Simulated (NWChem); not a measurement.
Molecule: CH₅NO₂Si₂; SMILES O=C=N[SiH2][SiH2]O

```xyz
11

O      0.7760     3.3979     0.2642
C      0.1918     2.3930     0.1378
N     -0.4000     1.3612     0.0108
Si    -1.2577    -0.1331    -0.1734
Si     0.2245    -1.8865     0.3512
O      1.5459    -1.8591    -0.6706
H     -1.7351    -0.2160    -1.5861
H     -2.4468    -0.1116     0.7323
H      0.6189    -1.7570     1.7916
H     -0.4396    -3.2037     0.1438
H      2.0824    -1.0609    -0.6619
```
Atoms are numbered in this order, from 1.

Computed with NWChem. Geometry: optimised at PBE0/def2-SVP. Level: M05-2X/def2-SVP with SMD (1 M gas to 1 M solution), gas-phase geometry. Reactions with the solvent are ignored.

```csv
solvent,dielectric constant,solvation free energy (kcal/mol),cavity-dispersion-structure term (kcal/mol),dipole in solution (D)
water,78.4,-1.2,7.2,1.68
toluene,2.37,-3.2,-0.9,1.39
"1,4-dioxane",2.21,-2.5,-0.3,1.39
1-octanol,9.86,-3.0,4.0,1.58
```
